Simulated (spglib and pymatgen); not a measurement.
An unreduced description of a crystal follows.

```cif
data_Bi2Lu2O6
_chemical_formula_sum 'Bi2 Lu2 O6'
_space_group_name_H-M_alt 'P 1'
_space_group_IT_number 1
_cell_length_a 8.46391
_cell_length_b 6.04536
_cell_length_c 10.54011
_cell_angle_alpha 29.337
_cell_angle_beta 34.982
_cell_angle_gamma 44.418
loop_
_space_group_symop_operation_xyz
  'x, y, z'
loop_
_atom_site_label
_atom_site_type_symbol
_atom_site_fract_x
_atom_site_fract_y
_atom_site_fract_z
_atom_site_occupancy
Bi1 Bi 0.36111 0.45100 0.11865 1
Bi2 Bi 0.86111 0.45100 0.11865 1
Lu1 Lu 0.14646 0.45100 0.54795 1
Lu2 Lu 0.64646 0.45100 0.54795 1
O1 O 0.95060 0.65923 0.38449 1
O2 O 0.50578 0.79795 0.03754 1
O3 O 0.29755 0.89582 0.59272 1
O4 O 0.45060 0.24277 0.59272 1
O5 O 0.00578 0.10405 0.38449 1
O6 O 0.79755 0.00618 0.03754 1
```

Problem. Find the space group, the conventional cell and the occupied Wyckoff positions.

Solution. Trigonal, point group 3m, Pearson symbol hR10; the primitive cell holds 10 atoms. Sites, in one of the equivalent choices of origin:

Space group R3c, hexagonal axes (No. 161); a = 5.9238 Å, b = 5.9238 Å, c = 14.9547 Å, α = 90.00°, β = 90.00°, γ = 120.00°

| atom | site | symmetry | x | y | z |
|---|---|---|---|---|---|
| Lu | 6a | 3. | 0.0000 | 0.0000 | 0.2785 |
| Bi | 6a | 3. | 0.0000 | 0.0000 | 0.4931 |
| O | 18b | 1 | 0.3660 | 0.0789 | 0.2167 |

The structure is the DFT-relaxed one (GGA, GGA+U or r2SCAN) of Materials Project entry mp-1176501. Analysis: spglib and pymatgen, 0.01 Å.
